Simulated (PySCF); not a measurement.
Gas-phase reaction: Si + 2 C₃H₈ = (CH₃)₃SiH + C₃H₆ (cyclic)

Computed with PySCF (xtb for GFN2) and rigid-rotor harmonic-oscillator thermochemistry at 1 bar. † marks an energy on the PBE0/def2-TZVP geometry and frequencies; other levels use their own. Open shells (unrestricted): Si (multiplicity 3); the rest are closed-shell singlets. GFN2 has no spin-polarisation term. Spin-orbit splitting is ignored; it lowers the true energy and changes the entropy of Si.

PBE0/def2-TZVP gives ΔH°(298 K) = -340 kJ.

Q: What do PBE/def2-TZVP†, GFN2-xTB, ωB97X-V/def2-TZVP† give?

A: PBE/def2-TZVP†: -341 kJ; GFN2-xTB: -303 kJ; ωB97X-V/def2-TZVP†: -361 kJ. For scale, ΔH°(298 K) is -340 kJ at this level, -353 kJ at ωB97M-V/def2-TZVP†, and runs from -395 to -194 kJ over the 18 levels computed († marks an energy on the PBE0/def2-TZVP geometry).
